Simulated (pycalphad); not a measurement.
Source of the numbers: pycalphad with the COST 507 light-alloy database (1999); pressure 1 atm. These are 1990s assessments: newer ones move some temperatures and phases. Diffusion is slow at the low end, where real alloys seldom reach equilibrium.

Molar enthalpy of Al-0.82Cr (at.%) in equilibrium (SER reference):

| T (K) | H (kJ/mol) | phases |
|---|---|---|
| 1850 | 57.77 | liquid |
| 1770 | 55.22 | liquid |
| 1690 | 52.67 | liquid |
| 1610 | 50.12 | liquid |
| 1530 | 47.58 | liquid |
| 1450 | 45.03 | liquid |
| 1370 | 42.49 | liquid |
| 1290 | 39.94 | liquid |
| 1210 | 37.40 | liquid |
| 1130 | 34.86 | liquid |
| 1090 | 33.59 | liquid |
| 1050 | 32.32 | liquid |
| 970 | 29.01 | liquid + AL13CR2 |
| 930 | 17.45 | fcc + AL13CR2 |
| 890 | 16.08 | fcc + AL13CR2 |
| 810 | 13.47 | fcc + AL13CR2 |
| 730 | 11.01 | fcc + AL13CR2 |
| 650 | 8.66 | fcc + AL13CR2 |
| 570 | 6.40 | fcc + AL13CR2 |

Cooling from 1050 K to 930 K, across the freezing range, releases 14.9 kJ/mol, or 547 J/g. The slope is 32 J/(mol K) in the liquid and 34 J/(mol K) just below the solidus, where it includes any heat of precipitation. Liquidus 1034 K, solidus 935 K. Changes were sought between steps of 40 K, so a narrower field can be missed.

Database names, with the compositions (at.%) that they take in these runs: AL13CR2: Al 87 Cr 13.
